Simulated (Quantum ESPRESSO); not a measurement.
A self-consistent single point of Tl (P-1, 2 atoms in the cell) with Quantum ESPRESSO

Computed with PBE, SSSP 1.1.2 efficiency (PBE) pseudopotentials (plane waves; Quantum ESPRESSO 7.5).

Input:

```fortran
&CONTROL
    calculation = 'scf',
    prefix = 'run',
    outdir = './tmp',
    pseudo_dir = './',
    tprnfor = .true.,
    tstress = .true.,
/
&SYSTEM
    ibrav = 0,
    nat = 2,
    ntyp = 1,
    ecutwfc = 40,
    ecutrho = 320,
    occupations = 'smearing',
    smearing = 'fermi-dirac',
    degauss = 0.0073499,
/
&ELECTRONS
    conv_thr = 1.0d-10,
    mixing_beta = 0.4,
/
ATOMIC_SPECIES
Tl   204.3800  Tl_pbe_v1.2.uspp.F.UPF
CELL_PARAMETERS {angstrom}
   3.49734000     0.00000000     0.00000000
  -1.74867000     3.02878500     0.00000000
   0.00000000     0.00000000     5.64656000
ATOMIC_POSITIONS {crystal}
Tl    0.33006300    0.66818200    0.25066500
Tl    0.66993700    0.33181800    0.74933500
K_POINTS {automatic}
10 10 5  0 0 0
```

Log, with long lists cut:

```
     Message from routine setup:
     using ibrav=0 with symmetry is DISCOURAGED, use correct ibrav instead
     G-vector sticks info
     --------------------
     sticks:   dense  smooth     PW     G-vecs:    dense   smooth      PW
     Sum         955     475    151                38971    13861    2297

     bravais-lattice index     =            0
     lattice parameter (alat)  =       6.6090  a.u.
     unit-cell volume          =     403.6332 (a.u.)^3
     number of atoms/cell      =            2
     number of atomic types    =            1
     number of electrons       =        26.00
     number of Kohn-Sham states=           17
     kinetic-energy cutoff     =      40.0000  Ry
     charge density cutoff     =     320.0000  Ry
     scf convergence threshold =      1.0E-10
     mixing beta               =       0.4000
     number of iterations used =            8  plain     mixing
     Exchange-correlation= SLA  PW   PBE  PBE
                           (   1   4   3   4   0   0   0)

     crystal axes: (cart. coord. in units of alat)
               a(1) = (   1.000000   0.000000   0.000000 )
               a(2) = (  -0.500000   0.866025   0.000000 )
               a(3) = (   0.000000   0.000000   1.614530 )

     reciprocal axes: (cart. coord. in units 2 pi/alat)
               b(1) = (  1.000000  0.577350 -0.000000 )
               b(2) = (  0.000000  1.154701  0.000000 )
               b(3) = (  0.000000 -0.000000  0.619375 )

     ./Tl_pbe_v1.2.uspp.F.UPF
     Pseudo is Ultrasoft + core correction, Zval = 13.0
     Using radial grid of  899 points,  6 beta functions with:
     Q(r) pseudized with  6 coefficients,  rinner =    1.100   1.100   1.100
                                                       1.100   1.100

     atomic species   valence    mass     pseudopotential
     Tl               13.00   204.38000     Tl( 1.00)

      2 Sym. Ops., with inversion, found

   Cartesian axes

     site n.     atom                  positions (alat units)
         1        Tl     tau(   1) = (  -0.0040280   0.5786625   0.4047061  )
         2        Tl     tau(   2) = (   0.5040280   0.2873628   1.2098238  )

     number of k points=   252  Fermi-Dirac smearing, width (Ry)=  0.0073

     Number of k-points >= 100: set verbosity='high' to print them.

     Dense  grid:    38971 G-vectors     FFT dimensions: (  40,  40,  64)

     Smooth grid:    13861 G-vectors     FFT dimensions: (  27,  27,  45)

     Initial potential from superposition of free atoms

     starting charge      25.9903, renormalised to      26.0000

     negative rho (up, down):  9.893E-02 0.000E+00

     Self-consistent Calculation

     iteration #  1     ecut=    40.00 Ry     beta= 0.40
     Davidson diagonalization with overlap
     ethr =  1.00E-02,  avg # of iterations =  2.6

     Threshold (ethr) on eigenvalues was too large:
     Diagonalizing with lowered threshold

     Davidson diagonalization with overlap
     ethr =  3.36E-05,  avg # of iterations =  8.0

     negative rho (up, down):  9.941E-02 0.000E+00

     total energy              =    -289.92636825 Ry
     estimated scf accuracy    <       0.00988280 Ry

     iteration #  2     ecut=    40.00 Ry     beta= 0.40
     Davidson diagonalization with overlap
     ethr =  3.80E-05,  avg # of iterations =  2.0

     negative rho (up, down):  1.002E-01 0.000E+00

     total energy              =    -289.92723820 Ry
     estimated scf accuracy    <       0.00120592 Ry

     iteration #  3     ecut=    40.00 Ry     beta= 0.40
     Davidson diagonalization with overlap
     ethr =  4.64E-06,  avg # of iterations =  4.0

     negative rho (up, down):  1.011E-01 0.000E+00

     total energy              =    -289.92765825 Ry
     estimated scf accuracy    <       0.00014849 Ry

   [... 7 blocks of this kind left out ...]

     iteration # 11     ecut=    40.00 Ry     beta= 0.40
     Davidson diagonalization with overlap
     ethr =  1.99E-11,  avg # of iterations =  2.0

     negative rho (up, down):  1.010E-01 0.000E+00

     total energy              =    -289.92769511 Ry
     estimated scf accuracy    <          1.3E-10 Ry

     iteration # 12     ecut=    40.00 Ry     beta= 0.40
     Davidson diagonalization with overlap
     ethr =  5.16E-13,  avg # of iterations =  3.8

     negative rho (up, down):  1.010E-01 0.000E+00

     End of self-consistent calculation

     Number of k-points >= 100: set verbosity='high' to print the bands.

     the Fermi energy is    10.0609 ev

!    total energy              =    -289.92769511 Ry
     estimated scf accuracy    <          2.9E-11 Ry
     smearing contrib. (-TS)   =      -0.00286686 Ry
     internal energy E=F+TS    =    -289.92482825 Ry

     The total energy is F=E-TS. E is the sum of the following terms:
     one-electron contribution =     -42.56115402 Ry
     hartree contribution      =      43.24225298 Ry
     xc contribution           =    -124.18589901 Ry
     ewald contribution        =    -166.42002820 Ry

     convergence has been achieved in  12 iterations

     negative rho (up, down):  1.010E-01 0.000E+00

     Forces acting on atoms (cartesian axes, Ry/au):

     atom    1 type  1   force =     0.00027924   -0.00008848   -0.00073377
     atom    2 type  1   force =    -0.00027924    0.00008848    0.00073377

     Total force =     0.001117     Total SCF correction =     0.000001

     negative rho (up, down):  1.010E-01 0.000E+00
          total   stress  (Ry/bohr**3)                   (kbar)     P=        0.89
  -0.00000160   0.00000305  -0.00000008           -0.24        0.45       -0.01
   0.00000305   0.00000041   0.00000002            0.45        0.06        0.00
  -0.00000008   0.00000002   0.00001934           -0.01        0.00        2.85

   JOB DONE.
```

The run converged in 12 iterations.

The starting cell comes from a database of computed structures (which also holds hypothetical and non-ambient phases and stackings), without a prior relaxation at this level. Its atoms were displaced at random from the sites of space group no. 194.

Cost on one core of a shared machine: roughly 3 min.
